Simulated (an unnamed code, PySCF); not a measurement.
The pair A = AsH3 (SMILES [AsH3]) (first 4 atoms), B = CH2F2 (SMILES FCF); geometry from B3LYP-D3(BJ)/def2-TZVP.
(charge 0, multiplicity 1):
| atom | x (Å) | y (Å) | z (Å) |
|---|---|---|---|
| As | -0.0930 | -0.0716 | 0.7753 |
| H | -0.2225 | -0.6241 | -0.6404 |
| H | 1.2733 | -0.7118 | 0.9751 |
| H | 0.5156 | 1.2342 | 0.2811 |
| F | 0.8554 | 1.2311 | 3.7489 |
| C | 0.1075 | 0.3416 | 4.4644 |
| F | 0.7651 | -0.8507 | 4.4863 |
| H | -0.8480 | 0.2051 | 3.9570 |
| H | 0.0153 | 0.7105 | 5.4870 |

Rows in 6-31G* carry no dispersion term and start afresh at each structure (6-31G* with six Cartesian d functions); the Pople sets are all-electron and without relativity. MP2/6-31G* freezes PySCF's default core, which leaves 3d correlated.

Run with the unnamed code with Gaussian orbitals; PySCF for 6-31G* rows.

Total energies (hartree), monomers frozen at their geometry in the pair:

```
structure              HF/aug-cc-pVDZ  B3LYP/def2-TZVPPD     MP2/6-31G*
---------------------  --------------  -----------------  -------------
AB                      -2473.8319837      -2476.8105214  -2474.2619165
A in the pair's basis   -2235.9006108      -2237.7118629  -2235.8938628
B in the pair's basis    -237.9316329       -239.0986284   -238.3670647
A                       -2235.9003298      -2237.7116962  -2235.8934594
B                        -237.9313127       -239.0985766   -238.3639825
```

Work out the interaction energy without and with the counterpoise correction, and the superposition error, for each level.


E(AB) − E(A) − E(B), times 627.509 kcal/mol, with the monomers in their own basis and then in the pair's basis:
- HF/aug-cc-pVDZ: -0.21 uncorrected, 0.16 corrected; the monomers gain 0.38 kcal/mol from borrowed functions
- B3LYP/def2-TZVPPD: -0.16 uncorrected, -0.02 corrected; the monomers gain 0.14 kcal/mol from borrowed functions
- MP2/6-31G*: -2.81 uncorrected, -0.62 corrected; the monomers gain 2.19 kcal/mol from borrowed functions
